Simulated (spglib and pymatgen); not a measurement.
# CeSiRh2: a form to analyse

```cif
data_Ce4Rh8Si4
_chemical_formula_sum 'Ce4 Si4 Rh8'
_space_group_name_H-M_alt 'Cmcm'
_space_group_IT_number 63
_space_group_name_Hall '-C 2c 2'
_cell_length_a 4.01735
_cell_length_b 18.02049
_cell_length_c 4.03726
_cell_angle_alpha 90.000
_cell_angle_beta 90.000
_cell_angle_gamma 90.000
loop_
_atom_site_label
_atom_site_type_symbol
_atom_site_symmetry_multiplicity
_atom_site_Wyckoff_symbol
_atom_site_fract_x
_atom_site_fract_y
_atom_site_fract_z
_atom_site_occupancy
Ce1 Ce 4 c 0.00000 0.09853 0.25000 1
Si1 Si 4 c 0.00000 0.32036 0.25000 1
Rh1 Rh 4 c 0.00000 0.45130 0.25000 1
Rh2 Rh 4 c 0.00000 0.24981 0.75000 1
```

Q: Compute the powder pattern for Cu Kα1 radiation (λ = 1.54056 Å).

A: Simulated powder pattern, Cu Kα1, λ = 1.54056 Å (kinematic, ideal powder, no thermal factors, no anomalous dispersion; the 30 strongest lines at most, above 1 %, up to 2θ = 90°):

| 2θ (°) | d (Å) | I/Imax (%) | hkl |
|---|---|---|---|
| 24.14 | 3.684 | 2.5 | (021) |
| 26.67 | 3.339 | 5.7 | (130) |
| 29.72 | 3.003 | 19 | (060) |
| 33.37 | 2.683 | 15 | (150) |
| 34.84 | 2.573 | 100 | (131) |
| 37.28 | 2.410 | 15 | (061) |
| 44.86 | 2.019 | 17 | (002) |
| 45.10 | 2.009 | 17 | (200) |
| 46.11 | 1.967 | 10.0 | (081) |
| 47.58 | 1.910 | 3.7 | (171) |
| 50.91 | 1.792 | 8.4 | (190) |
| 54.74 | 1.675 | 6.7 | (062) |
| 54.95 | 1.670 | 6.6 | (260) |
| 56.10 | 1.638 | 7.5 | (191) |
| 57.05 | 1.613 | 6.3 | (152) |
| 59.90 | 1.543 | 7.3 | (261) |
| 61.03 | 1.517 | 3.5 | (1 11 0) |
| 65.50 | 1.424 | 11 | (202) |
| 65.70 | 1.420 | 3.3 | (1 11 1) |
| 66.36 | 1.407 | 1.8 | (0 12 1) |
| 66.47 | 1.405 | 6.5 | (281) |
| 70.17 | 1.340 | 6.3 | (192) |
| 73.51 | 1.287 | 2.1 | (0 14 0) |
| 73.55 | 1.287 | 5.4 | (262) |
| 76.21 | 1.248 | 9.7 | (133) |
| 76.55 | 1.243 | 9.6 | (331) |
| 78.87 | 1.213 | 3.4 | (1 11 2) |
| 83.63 | 1.155 | 1.8 | (083) |
| 83.86 | 1.153 | 1.9 | (2 12 1) |
| 87.58 | 1.113 | 1.8 | (390) |

Structure: Materials Project mp-31078, relaxed with DFT. Worked out with spglib and pymatgen to 0.01 Å.
